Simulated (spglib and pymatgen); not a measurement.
Simulated powder pattern, Cu Kα1, λ = 1.54056 Å (kinematic, ideal powder, no thermal factors, no anomalous dispersion; the 14 strongest lines at most, above 1 %, up to 2θ = 90°):

| 2θ (°) | I/Imax (%) |
|---|---|
| 17.56 | 53 |
| 24.93 | 100 |
| 30.65 | 8.6 |
| 35.54 | 6.5 |
| 39.90 | 6.8 |
| 43.90 | 43 |
| 51.14 | 18 |
| 54.49 | 10 |
| 57.71 | 19 |
| 60.81 | 5.2 |
| 66.77 | 5.1 |
| 69.64 | 21 |
| 80.70 | 9.8 |
| 86.07 | 6.5 |

Pick the candidate that matches the pattern.
A) KSbF6, Ia-3 (No. 206), a = b = c = 10.0950 Å, α = β = γ = 90.00°
B) Rb3SbF6, Fm-3m (No. 225), a = b = c = 9.5733 Å, α = β = γ = 90.00°
C) K2Sb4O11, C2/m (No. 12), a = 19.4868 Å, b = 7.5711 Å, c = 7.1854 Å, α = γ = 90.00°, β = 94.68°
D) Sb3O7F, Cmmm (No. 65), a = 6.4893 Å, b = 10.9973 Å, c = 3.8349 Å, α = β = γ = 90.00°

A, KSbF6, Ia-3 (No. 206), a = b = c = 10.0950 Å, α = β = γ = 90.00°

Other candidates: Rb3SbF6, DFT-relaxed, Materials Project mp-1113923; Sb3O7F, DFT-relaxed, Materials Project mp-753495; K2Sb4O11, DFT-relaxed, Materials Project mp-27140.

Structure: Materials Project mp-541908, relaxed with DFT. Worked out with spglib and pymatgen to 0.01 Å.
